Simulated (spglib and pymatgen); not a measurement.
## BaIn structure problem

```
CELL_PARAMETERS angstrom
      4.15008    -6.38023     0.00000
      4.15008     6.38023     0.00000
      0.00000     0.00000     5.59280
ATOMIC_POSITIONS crystal
  Ba 0.67742 0.32258 0.75000
  Ba 0.32258 0.67742 0.25000
  Ba 0.12489 0.87511 0.75000
  Ba 0.87511 0.12489 0.25000
  In 0.37850 0.22538 0.25000
  In 0.62150 0.77462 0.75000
  In 0.22538 0.37850 0.75000
  In 0.77462 0.62150 0.25000
```

Problem. Convert this structure to an XYZ file.

Solution. 
```xyz
8
Lattice="4.1501 -6.3802 0.0000 4.1501 6.3802 0.0000 0.0000 0.0000 5.5928" Properties=species:S:1:pos:R:3 pbc="T T T"
Ba     4.1501    -2.2640     4.1946
Ba     4.1501     2.2640     1.3982
Ba     4.1501     4.7866     4.1946
Ba     4.1501    -4.7866     1.3982
In     2.5062    -0.9769     1.3982
In     5.7940     0.9769     4.1946
In     2.5062     0.9769     4.1946
In     5.7940    -0.9769     1.3982
```

Coordinates from mp-31509 of the Materials Project (computed, not measured). (spglib and pymatgen; tolerance 0.01 Å.)
